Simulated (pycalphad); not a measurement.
# Freezing of Cr-Cu alloys with rising Cu

All values are pycalphad results on the COST 507 light-alloy database (1999) (1 atm), not direct measurements. The data set is of 1999 and partly superseded. Phase fractions are per mole of atoms.

Scheil-Gulliver runs (no diffusion in the solid, steps of 4 K) beside full equilibrium.

| alloy | liquidus (°C) | Scheil, half solid (°C) | Scheil, 80 % solid (°C) | Scheil, invariant end (°C) | liquid left at that end | equilibrium solidus (°C) |
|---|---|---|---|---|---|---|
| Cr-5.181Cu (wt.%) | (withheld) | (withheld) | (withheld) | 1075 | (withheld) | 1075 |
| Cr-10.25Cu (wt.%) | 1788 | 1720 | 1604 | 1075 | 0.09 | 1075 |
| Cr-20.13Cu (wt.%) | 1720 | 1638 | 1451 | 1075 | 0.17 | 1075 |

Task: Fill in the missing entries.

Result: 
- Cr-5.181Cu (wt.%), liquidus (°C): 1838
- Cr-5.181Cu (wt.%), Scheil, half solid (°C): 1787
- Cr-5.181Cu (wt.%), Scheil, 80 % solid (°C): 1696
- Cr-5.181Cu (wt.%), liquid left at that end: 0.04
